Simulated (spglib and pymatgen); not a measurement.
A powder of CrB is tetragonal.

Simulated powder pattern, Mo Kα, λ = 0.71073 Å (kinematic, ideal powder, no thermal factors, no anomalous dispersion; the 18 strongest lines at most, above 1 %, up to 2θ = 45°):

```json
[
 {"2θ (°)": "10.45", "I/Imax (%)": "3.9"},
 {"2θ (°)": "14.32", "I/Imax (%)": "11"},
 {"2θ (°)": "16.13", "I/Imax (%)": "68"},
 {"2θ (°)": "19.26", "I/Imax (%)": "80"},
 {"2θ (°)": "20.64", "I/Imax (%)": "100"},
 {"2θ (°)": "21.00", "I/Imax (%)": "26"},
 {"2θ (°)": "23.20", "I/Imax (%)": "35"},
 {"2θ (°)": "25.50", "I/Imax (%)": "19"},
 {"2θ (°)": "28.37", "I/Imax (%)": "32"},
 {"2θ (°)": "32.39", "I/Imax (%)": "3.5"},
 {"2θ (°)": "32.80", "I/Imax (%)": "14"},
 {"2θ (°)": "33.26", "I/Imax (%)": "21"},
 {"2θ (°)": "34.52", "I/Imax (%)": "22"},
 {"2θ (°)": "35.56", "I/Imax (%)": "17"},
 {"2θ (°)": "36.96", "I/Imax (%)": "14"},
 {"2θ (°)": "37.38", "I/Imax (%)": "9.8"},
 {"2θ (°)": "40.55", "I/Imax (%)": "8.7"},
 {"2θ (°)": "42.56", "I/Imax (%)": "6.5"}
]
```

Problem. Index the lines and give the lattice centring and cell parameters.

Solution. Centring I, a = b = 2.9005 Å, c = 15.6030 Å, α = β = γ = 90.00°. Lines: 10.45° (004), 14.32° (101), 16.13° (103), 19.26° (105), 20.64° (112), 21.00° (008), 23.20° (107), 25.50° (116), 28.37° (200), 32.39° (1 0 11), 32.80° (213), 33.26° (1 1 10), 34.52° (215), 35.56° (208), 36.96° (217), 37.38° (1 0 13), 40.55° (220), 42.56° (1 0 15)+(1 1 14). The structure behind the pattern has space group I4₁/amd, origin choice 1 (No. 141); the lines alone need not fix it.

Coordinates from mp-1080664 of the Materials Project (computed, not measured). Worked out with spglib and pymatgen to 0.01 Å.
